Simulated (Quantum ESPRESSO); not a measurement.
```
LiRb2ScF6
1.0
    0.00000     4.23353     4.23353
    4.23353     0.00000     4.23353
    4.23353     4.23353     0.00000
Rb Li Sc F
2 1 1 6
Direct
  0.25000   0.25000   0.25000
  0.75000   0.75000   0.75000
  0.50000   0.50000   0.50000
  0.00000   0.00000   0.00000
  0.24190   0.24190   0.75810
  0.75810   0.75810   0.24190
  0.75810   0.24190   0.24190
  0.24190   0.75810   0.75810
  0.24190   0.75810   0.24190
  0.75810   0.24190   0.75810
```
Geometry: a computed entry of the Materials Project; it was not checked against measured cells. It is Rb2LiScF6 in Fm-3m; whether this form has been observed was not checked. Stability against distortions was not tested. The run has no spin polarisation.

A lattice sum over point charges, one formal value an element (Rb +1, Li +1, Sc +3, F -1), with no Sternheimer factor, costs far less than a self-consistent run. Taken along the main axis of each site's self-consistent tensor, it gives:

| site | V along that axis, point charges (a.u.) |
|---|---|
| F (atoms 5, 6, 7, 8, 9, 10) | 0.091 |

Problem. How do the values of a PBE PAW density (pw.x of a modified build of Quantum ESPRESSO, JTH datasets) with the all-electron reconstruction of Petrilli and co-workers compare?

Solution. 
```tsv
site	Vzz, PAW (a.u.)	PAW over point charges
F	0.363	4.0
```
  Cores are frozen. Against all-electron runs on small test molecules, this scheme's |Vzz| missed by −6 to +4 % (−29 % in KF) on F.
